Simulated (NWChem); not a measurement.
Molecule: C$_{2}$H$_{7}$BFN; SMILES CNB(C)F

```xyz
12

B      0.0389     0.5100     0.0000
F      1.3935     0.4810     0.0000
C     -0.6921     1.9086     0.0000
H     -1.7856     1.8357     0.0000
H     -0.3963     2.4988    -0.8774
H     -0.3963     2.4988     0.8774
N     -0.6412    -0.7173     0.0000
C     -0.0414    -2.0429     0.0000
H     -1.6523    -0.7083     0.0000
H     -0.3305    -2.6196    -0.8888
H     -0.3305    -2.6196     0.8888
H      1.0452    -1.9382     0.0000
```
Atoms are numbered in this order, from 1.

All runs: NWChem. Medium grid unless said otherwise, to which SCAN and Minnesota functionals are sensitive. Coordinates come from a B3LYP/6-31G* (spherical d) optimisation. Total energies of different functionals are on different scales.

| level | energy (Ha) | highest occupied level (eV) | orbital gap (eV) | dipole (D) |
|---|---|---|---|---|
| PBE/def2-TZVP | -259.7690 | ? | ? | 2.18 |
| B3LYP/def2-TZVP | -260.1040 | -7.31 | 7.77 | 2.21 |
| M06-2X/def2-TZVP | -259.9827 | -8.93 | 10.19 | 2.22 |
| Hartree-Fock/def2-TZVP | -258.6068 | -10.86 | 13.95 | 2.23 |
| PBE0/def2-TZVP | -259.7954 | -7.53 | 8.33 | 2.21 |

Task: Some entries are withheld; supply them.

Result: 
- PBE/def2-TZVP, highest occupied level (eV): -6.16
- PBE/def2-TZVP, orbital gap (eV): 6.20
